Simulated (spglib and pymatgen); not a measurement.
## InH₅(NF)₂ in P2₁/c

Space group P2₁/c (No. 14); a = 7.8375 Å, b = 5.4793 Å, c = 11.2856 Å, α = γ = 90.00°, β = 128.66°

```json
[
 {"atom": "In", "site": "4e", "symmetry": "1", "x": "0.2831", "y": "0.9382", "z": "0.1390"},
 {"atom": "H", "site": "4e", "symmetry": "1", "x": "0.4392", "y": "0.2097", "z": "0.3912"},
 {"atom": "H", "site": "4e", "symmetry": "1", "x": "0.3807", "y": "0.5069", "z": "0.0743"},
 {"atom": "H", "site": "4e", "symmetry": "1", "x": "0.1035", "y": "0.5227", "z": "0.1640"},
 {"atom": "H", "site": "4e", "symmetry": "1", "x": "0.0049", "y": "0.2588", "z": "0.3152"},
 {"atom": "H", "site": "4e", "symmetry": "1", "x": "0.7574", "y": "0.1557", "z": "0.1687"},
 {"atom": "N", "site": "4e", "symmetry": "1", "x": "0.5176", "y": "0.1434", "z": "0.3511"},
 {"atom": "N", "site": "4e", "symmetry": "1", "x": "0.1405", "y": "0.6894", "z": "0.2169"},
 {"atom": "F", "site": "4e", "symmetry": "1", "x": "0.0232", "y": "0.1952", "z": "0.0852"},
 {"atom": "F", "site": "4e", "symmetry": "1", "x": "0.3177", "y": "0.3383", "z": "0.4998"}
]
```

### Question
Do the factor-group analysis of the Γ-point phonons.

### Answer
Point group 2/m, 40 atoms in the primitive cell, 120 modes. Γ = 30Ag + 30Bg + 30Au + 30Bu. Acoustic: Au + 2Bu. IR active: 29Au + 28Bu. Raman active: 30Ag + 30Bg. Silent: none. (Labels as in phonopy's character tables, standard setting.)

Structure: Materials Project mp-733932, relaxed with DFT. (spglib and pymatgen; tolerance 0.01 Å.)
